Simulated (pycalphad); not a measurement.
CALPHAD calculation (pycalphad, COST 507 light-alloy database (1999)), 1 atm. The database dates from 1999; later assessments differ in places, in temperatures and in the compounds included. The system is extrapolated from its subsystems; higher-order compounds may be missing. Amounts are mole fractions of atoms.

Question: Give the equilibrium state of Al-5.33Cu-5.41Cr (at.%) at 610 K.

Answer: FCC_A1, fraction 0.437, with 0.32 Cu, 0.01 Cr at.%; AL13CR2, fraction 0.405, with no Cu, 13.3 Cr at.%; ALCU_THETA, fraction 0.157, with 33.0 Cu, no Cr at.%.

Question: Give the equilibrium state of Al-5.33Cu-5.41Cr (at.%) at 930 K.

Answer: LIQUID, fraction 0.598, with 8.9 Cu, 0.08 Cr at.%; AL13CR2, fraction 0.402, with no Cu, 13.3 Cr at.%.

Database names, with the compositions (at.%) that they take in these runs: AL13CR2: Al 87 Cr 13; ALCU_THETA: Al 67 Cu 32. FCC_A1 is fcc. An entry "none" or "no" means that the model of the phase leaves that element out.
